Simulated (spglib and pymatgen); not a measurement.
# NaLaMgTeO₆ structure problem

An unreduced description of a crystal follows.

```xyz
10
Lattice="-3.2483 4.5506 0.2089 12.3258 -4.8119 -3.6593 6.7862 -5.2673 -4.4835" Properties=species:S:1:pos:R:3 pbc="T T T"
La     3.0453     0.3243    -2.0605
Mg     6.1805    -0.8847    -2.9772
Na     9.3132    -2.0689    -3.8707
O     10.9179    -4.0981    -3.7706
O      4.7411    -2.2436    -2.3587
O     12.1903    -4.6920    -6.1392
O     14.3091    -6.7579    -5.9847
O      6.9377    -2.3336    -4.2895
O      8.1400    -4.8006    -4.6818
Te     0.0249     1.5317    -1.1371
```

Question: Determine the space group and list the independent atoms.

Answer: Monoclinic, point group m, Pearson symbol mS20; the primitive cell holds 10 atoms. Sites, in one of the equivalent choices of origin:

Space group Cm (No. 8); a = 9.6901 Å, b = 5.5958 Å, c = 5.6190 Å, α = γ = 90.00°, β = 125.35°

```json
[
 {"atom": "Na", "site": "2a", "symmetry": "m", "x": "0.2483", "y": "0.0000", "z": "0.7403"},
 {"atom": "La", "site": "2a", "symmetry": "m", "x": "0.2490", "y": "0.5000", "z": "0.2601"},
 {"atom": "Mg", "site": "2a", "symmetry": "m", "x": "0.0008", "y": "0.0000", "z": "0.0026"},
 {"atom": "Te", "site": "2a", "symmetry": "m", "x": "0.4991", "y": "0.0000", "z": "0.4992"},
 {"atom": "O", "site": "4b", "symmetry": "1", "x": "0.0437", "y": "0.2600", "z": "0.3014"},
 {"atom": "O", "site": "4b", "symmetry": "1", "x": "0.4580", "y": "0.2466", "z": "0.6946"},
 {"atom": "O", "site": "2a", "symmetry": "m", "x": "0.2602", "y": "0.0000", "z": "0.1837"},
 {"atom": "O", "site": "2a", "symmetry": "m", "x": "0.2392", "y": "0.5000", "z": "0.8223"}
]
```

Structure: Materials Project mp-1220776, relaxed with DFT. By spglib and pymatgen, symprec 0.01 Å.
